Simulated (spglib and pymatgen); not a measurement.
```
CELL_PARAMETERS angstrom
      7.81501     0.00000     0.00000
      0.00000     3.78190     0.00000
      0.00000     0.00000    13.05412
ATOMIC_POSITIONS crystal
  Nd 0.08873 0.25000 0.82778
  Nd 0.91127 0.75000 0.17222
  Nd 0.41127 0.75000 0.32778
  Nd 0.58873 0.25000 0.67222
  Cr 0.33853 0.25000 0.05170
  Cr 0.66147 0.75000 0.94830
  Cr 0.16147 0.75000 0.55170
  Cr 0.83853 0.25000 0.44830
  S  0.48809 0.25000 0.89317
  S  0.51191 0.75000 0.10683
  S  0.01191 0.75000 0.39317
  S  0.98809 0.25000 0.60683
  S  0.33948 0.25000 0.49350
  S  0.66052 0.75000 0.50650
  S  0.16052 0.75000 0.99350
  S  0.83948 0.25000 0.00650
  S  0.30603 0.75000 0.71224
  S  0.69397 0.25000 0.28776
  S  0.19397 0.25000 0.21224
  S  0.80603 0.75000 0.78776
```

**Question.** Write the same structure as an XYZ file.

**Answer.** 
```xyz
20
Lattice="7.8150 0.0000 0.0000 0.0000 3.7819 0.0000 0.0000 0.0000 13.0541" Properties=species:S:1:pos:R:3 pbc="T T T"
Nd     0.6934     0.9455    10.8059
Nd     7.1216     2.8364     2.2482
Nd     3.2141     2.8364     4.2789
Nd     4.6009     0.9455     8.7752
Cr     2.6456     0.9455     0.6749
Cr     5.1694     2.8364    12.3792
Cr     1.2619     2.8364     7.2020
Cr     6.5531     0.9455     5.8522
S      3.8144     0.9455    11.6595
S      4.0006     2.8364     1.3946
S      0.0931     2.8364     5.1325
S      7.7219     0.9455     7.9216
S      2.6530     0.9455     6.4422
S      5.1620     2.8364     6.6119
S      1.2545     2.8364    12.9693
S      6.5605     0.9455     0.0849
S      2.3916     2.8364     9.2977
S      5.4234     0.9455     3.7565
S      1.5159     0.9455     2.7706
S      6.2991     2.8364    10.2835
```

Coordinates from mp-15931 of the Materials Project (computed, not measured). Analysis: spglib and pymatgen, 0.01 Å.
